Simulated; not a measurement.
# A low-energy model for ZrBr2 (1T sheet): bands, U and J, part 2 of 2

Wanted: the parameters of a Hubbard-Kanamori model for ZrBr2 (1T sheet).

Non-magnetic PBE, then constrained RPA, plane waves, PAW.

So far. Step 3 (Constrained RPA: Zr t2g, bands v1 to c2, 6×6×1 mesh …): On the Zr t2g shell, screening brings the on-site interaction from 8.1 eV down to U = 3.07 eV.

**4. Constrained RPA: Zr t2g + anion p, bands v7 to c2, 6×6×1 mesh, medium accuracy**

Level of this step: constrained RPA on PBE, plane waves, PAW.

The input, input.yaml:

```yaml
crystal:
  lattice:
    - [0.0, 2.47209695, 2.47209695]
    - [2.47209695, -2.47209695, 0.0]
    - [17.46662, 17.46662, -17.46662]
  atoms:
    - { symbol: Zr, position: [0.0, 0.0, 0.3177617107] }
    - { symbol: Br, position: [0.3333333333, 0.6666666667, 0.3809344442] }
    - { symbol: Br, position: [0.6666666667, 0.3333333333, 0.2545889772] }
  periodic: [true, true, false]
kpoints:
  mp_grid: { grid: [12, 12, 1] }
hamiltonian:
  xc: pbe
scf:
  occupations: { method: gaussian, width: 0.08 }
  n_extra_bands: 19
  max_iter: 150
  lower_state_search: "off"
output:
  crpa:
    kmesh: [6, 6, 1]
    target_bands: [v7, c2]
    projections:
      - { species: Zr, l: d, shell: 4, orbitals: [dxz, dyz, dxy] }
      - { species: Br, l: p, shell: 4 }
  local_orbitals:
    kmesh: [12, 12, 1]
    orbitals:
      - { species: Zr, l: d, shell: 4, orbitals: [dxz, dyz, dxy] }
      - { species: Br, l: p, shell: 4 }
    window: { bands: [v7, c2] }
    seedname: lo
```

The run is started by

```console
$ dft run input.yaml --threads 4 --pin off --max-ram 14745MiB --backend cpu --events-out ev --progress --plain --runs-dir out
```

Numbers of over 12 decimals in the logs are rounded to 6 here.

Log:

```text
[...]
Crystal: 3 atoms, lattice volume = 332.842 Å³
Basis set: ecut = 420 eV, 6483 PW (Γ)
Bands: 32, of which v1, the nominal top of the filled ones, is band 13 counted from 1 (12 counted from 0)
Symmetry: 12 space group operations
[...]
k-points: 19 of 144
[...]
SCF iter   1: F=—  HF=-9753.832420 eV  |F-HF|=—  |Δ(HF+E_count)|=         —  Δρ=1.72e-3  dr2=6.46e-2  ethr=1.77e-3  ⟨swp⟩=11.1  Hψ=4958  notcnv=0  defer=128
[...]
SCF iter   7: F=-9753.826125 eV  HF=-9753.826125 eV  |F-HF|=1.32e-8  |Δ(HF+E_count)|=   2.41e-7  Δρ=1.84e-6  dr2=7.14e-9  ethr=3.85e-10  ⟨swp⟩=22.3  Hψ=5938  notcnv=0
SCF 1 converged in 7 iterations: F = -9753.826125 eV  dr2 = 7.14e-9
[...]
cRPA screening: q 1/36
cRPA screening: q 2/36
cRPA screening: q 6/36 (q-point 3)
cRPA screening: q 10/36 (q-point 4)
cRPA screening: q 12/36 (q-point 8)
cRPA screening: q 14/36 (q-point 9)
cRPA screening: q 18/36 (q-point 10)
cRPA screening: q 22/36 (q-point 11)
cRPA screening: q 26/36 (q-point 12)
cRPA screening: q 28/36 (q-point 15)
cRPA screening: q 30/36 (q-point 16)
cRPA screening: q 34/36 (q-point 17)
cRPA screening: q 36/36 (q-point 22)
SCF converged after 7 iterations
Free energy (F): -9753.826125 eV
[...]
Internal energy: -9753.821470 eV  (E = F + TS)
E sigma→0 (E₀):  -9753.823797 eV
Entropy (-TS):   -0.004655 eV (-1.552 meV/atom)
Fermi energy:    -3.966451 eV
[...]
--- Band table (eV; the first three rows and the last of 19) ---
  k-point 0: bands = [... 9 lower, -7.5377, -6.6296, -6.6296, -4.8977, -3.4031, -3.4031, -1.8120, -1.8120, ... 15 higher]
  k-point 1: bands = [... 9 lower, -7.5578, -7.0713, -6.7358, -4.8068, -3.5196, -3.2832, -1.9591, -1.7635, ... 15 higher]
  k-point 2: bands = [... 9 lower, -7.9780, -7.6354, -6.9740, -4.6708, -3.7102, -2.9578, -2.0476, -1.6361, ... 15 higher]
  k-point 18: bands = [... 9 lower, -9.0751, -8.8808, -8.8808, -3.3968, -3.3968, -1.9188, -1.0909, -1.0909, ... 15 higher]
  the weakly bound empty levels are not read free of the cell's end (no_gap_told)
[...]
χ-basis size per q: N_G = 1173..1218
[...]
Each shell's averages of U are screened by what lies outside the whole window alone: parameters of one model of all the shells.
    Site 0, 4D, 3 of 5 d orbitals (Wannier functions 1, 2, 3; wannier90's mr 2, 3, 5):
      screened: U = 3.6579 eV, U' = 3.1465 eV, J = 0.2258 eV
      screened, to within: U = 7.9e-3 eV, U' = 7.9e-3 eV, J = 3.1e-4 eV
      bare: V = 8.9825 eV, V' = 8.2517 eV, J = 0.3205 eV
    Site 1, 4P, 3 of 3 p orbitals (Wannier functions 4, 5, 6; wannier90's mr 1, 2, 3):
      screened: U = 5.5196 eV, U' = 4.5922 eV, J = 0.4146 eV
      screened, to within: U = 1.2e-2 eV, U' = 1.2e-2 eV, J = 6.7e-4 eV
      bare: V = 11.8723 eV, V' = 10.4608 eV, J = 0.6332 eV
    Site 2, 4P, 3 of 3 p orbitals (Wannier functions 7, 8, 9; wannier90's mr 1, 2, 3):
      screened: U = 5.5196 eV, U' = 4.5922 eV, J = 0.4146 eV
      screened, to within: U = 1.2e-2 eV, U' = 1.2e-2 eV, J = 6.7e-4 eV
      bare: V = 11.8723 eV, V' = 10.4608 eV, J = 0.6332 eV
[...]
```

The job ended after 5.7 min (4 threads of Arm Neoverse V1, shared host; peak memory 2 GiB).

Numbers from this step:

| Item | Value |
| --- | --- |
| U | 3.658 eV |
| U prime (inter-orbital) | 3.147 eV |
| J | 0.2258 eV |
| bare V | 8.982 eV |
| bare J | 0.3205 eV |
| stated bound on U | 0.007832 eV |
| U over bare V | 0.4072 |
| electrons in the window | 14.00 |
| head of the constrained inverse dielectric matrix | 0.7417 |
| least eigenvalue of the projection's overlap | 0.3259 |
| target functions | 9 |
| bands in the sums | 30 |
| r.m.s. miss of the model bands | 0.01296 eV |
| width of the target bands | 9.503 eV |
| weight of the projected orbitals in the window | 0.9494 |

On the Zr t2g shell, screening brings the on-site interaction from 9.0 eV down to U = 3.66 eV.

Kanamori averages over each shell's functions. Crpa shells, by row:

```
site  element  shell  orbitals  U (eV)  U' (eV)  J (eV)  bare V (eV)  bare V' (eV)  bare J (eV)  bound on U (eV)
   1       Zr     4D         3   3.658    3.147  0.2258        8.982         8.252       0.3205         0.007832
   2       Br     4P         3    5.52    4.592  0.4146        11.87         10.46       0.6332           0.0114
   3       Br     4P         3    5.52    4.592  0.4146        11.87         10.46       0.6332           0.0114
```

Projected local orbitals of the target window. Electronic bands along the path, in eV, zero at the Fermi level; # counts the bands kept:

```
  point     #4     #5     #6     #7     #8    #9
      Γ  -3.57  -2.66  -2.66  -0.93   0.56  0.56
halfway  -4.40  -3.83  -3.24  -0.87   0.50  1.50
      M  -4.53  -4.23  -3.52  -1.54   2.36  2.63
halfway  -4.86  -4.55  -4.46  -0.72   1.65  2.33
      K  -5.11  -4.91  -4.91   0.57   0.57  2.05
halfway  -4.64  -3.98  -3.75  -0.22  -0.15  1.98
      Γ  -3.57  -2.66  -2.66  -0.93   0.56  0.56
```

The same for Kohn-Sham, solved directly:

```
point     #4     #5     #6     #7    #8    #9
    Γ  -3.57  -2.66  -2.66  -0.93  0.56  0.56
    M  -4.53  -4.23  -3.52  -1.54  2.36  2.63
    K  -5.11  -4.91  -4.91   0.57  0.57  2.05
    Γ  -3.57  -2.66  -2.66  -0.93  0.56  0.56
```

The first set of electronic bands as a text plot (rows in eV):

```
    2.4 |               *************
    2.0 |           ****  **    ***  *****************
    1.6 |         **    **         *                  ***
    1.2 |       **    **            **
    0.9 |   ****    **                ***  **            ****
    0.5 |***********                    ***  *****         ******
    0.1 |                             **   *********  *****
   -0.3 |                           **            *******
   -0.7 | **********               *                     *******
   -1.1 |*          ****        ***                             *
   -1.5 |               ********
   -1.9 |
   -2.3 |
   -2.7 |*****                                             ******
   -3.1 |   ********                                     **
   -3.5 |*********  ***********                       ***********
   -3.9 |   ****  ******       ***                ***********
   -4.3 |       ****    ************           *****  *****
   -4.7 |***        *********************  *******  *****    ****
   -5.1 |   ********               *******************   ****
   -5.5 |         *****************   ***  **     *******
   -5.9 |         **********   **************************
   -6.3 |   ******    **    ***      ***   *******       ****
   -6.7 |***            *************                        ****
         Γ                   M           K                      Γ
```

Onsite levels, by row:

```
orbital  level less Fermi level (eV)
Zr1 dxz                      -0.0669
Zr1 dyz                      -0.0669
Zr1 dxy                      -0.0669
 Br2 pz                       -4.535
 Br2 px                       -4.535
 Br2 py                       -4.535
 Br3 pz                       -4.535
 Br3 px                       -4.535
 Br3 py                       -4.535
```

Largest distinct elements between sites. Hoppings, by row:

```
   from       to     cell  distance (Å)   t (eV)
 Br3 pz  Zr1 dxz    1 1 0          2.78   0.9541
Zr1 dyz  Zr1 dyz   -1 0 0         3.496   -0.589
Zr1 dyz  Zr1 dxy    1 1 0         3.496   0.3161
 Br2 px   Br3 px  -1 -1 0         5.559   0.2871
 Br2 px   Br2 pz  -1 -1 0         3.496   0.2793
 Br3 py  Zr1 dxy    1 0 0          2.78  -0.2248
 Br2 px   Br2 px   0 -1 0         3.496   0.2085
Zr1 dxy  Zr1 dxy    1 1 0         3.496   0.1995
 Br2 py   Br2 px   0 -1 0         3.496  -0.1912
 Br3 py  Zr1 dxy    1 2 0         5.672  -0.1345
 Br2 pz   Br3 pz  -1 -1 0         5.559  -0.1162
 Br3 px  Zr1 dxz    2 1 0         4.466     -0.1
```

**5. The windows together**

Times are wall times on 4 threads of Arm Neoverse V1, shared host, good to a factor of about two.

```
          target  bands  functions  width (eV)  bare V (eV)  U (eV)  U′ (eV)  J (eV)   U/V     time
          Zr t2g  v1–c2          3        4.17         8.09    3.07     2.65    0.19  0.38     96 s
Zr t2g + anion p  v7–c2          9        9.50         8.98    3.66     3.15    0.23  0.41  5.7 min
```

**6. Summary of results**

| Quantity | Value |
| --- | --- |
| Zr t2g | U 3.07 eV, U′ 2.65 eV, J 0.19 eV, bare V 8.1 eV |
| Zr t2g + anion p | U 3.66 eV, U′ 3.15 eV, J 0.23 eV, bare V 9.0 eV |
| method | constrained RPA on non-magnetic PBE, 6×6×1 mesh, static; search for lower states off |

For Zr t2g, screening cuts the on-site interaction from 8.09 eV to 3.07 eV. U − 2J differs from U′ by +0.05 eV, so the Kanamori relation holds well. U is 0.74 times the width of the target bands. With the window Zr t2g + anion p U becomes 3.66 eV and the bare V 8.98 eV, so U/V goes from 0.38 to 0.41; the change follows the shape of the functions more than the screening. The parent state is non-magnetic and the interaction static (zero frequency); U depends on the window and the orbitals, so it belongs to this model alone. The bands cross the Fermi level under this constraint, which need not be the crystal's state: magnetic order, correlation or a lattice distortion may open a gap. A window that holds the anion p bands defines a model with explicit ligands; its U belongs to that model and is not the U of DFT+U.

[Paths, hosts, dates, memory and timing lines, banners, echoed tables and standing remarks are left out of the program output.]

[Logs are printed without paths, hosts, clocks, repeated set-up lines and the standing remarks that a program may print on its own settings, such as how far it seeks lower states.]

[Runs of the session that timed out or met a known fault of the program may be left out.]

[Hosts, paths, dates, database ids (printed as entryN), source tags and the programs' standing remarks are cut or masked in the printed files.]
